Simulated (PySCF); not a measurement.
Gas-phase reaction: GeF4 + GeH4 ⇌ 2 GeH2F2

Computed with PySCF (xtb for GFN2) and rigid-rotor harmonic-oscillator thermochemistry at 1 bar. † marks an energy on the PBE0/def2-TZVP geometry and frequencies; other levels use their own. CCSD(T) freezes the core. 6-31G* has spherical d functions here. All species are closed-shell singlets. B3LYP is the form with VWN-RPA correlation. Ge: all electrons, no relativistic terms. GeH2F2: computed as isolated molecules; such fragments, hydroxides, amides, oligomers or adducts are transient or little studied in the gas. CCSD(T) isn't extrapolated to the basis-set limit.

| level | ΔH°(298 K), kJ |
|---|---|
| B3LYP/6-31G* | ___ |
| B3LYP/def2-TZVP† | ___ |
| CCSD(T)/def2-SVP† | ___ |
| GFN2-xTB | -128 |
| M06-2X/def2-TZVP† | -12 |
| PBE0/def2-TZVP | -7 |
| r2SCAN/def2-TZVP† | -3 |

**Question.** Some entries are withheld; supply them.

**Answer.** 
- B3LYP/6-31G*, ΔH°(298 K), kJ: -3
- B3LYP/def2-TZVP†, ΔH°(298 K), kJ: -15
- CCSD(T)/def2-SVP†, ΔH°(298 K), kJ: 2
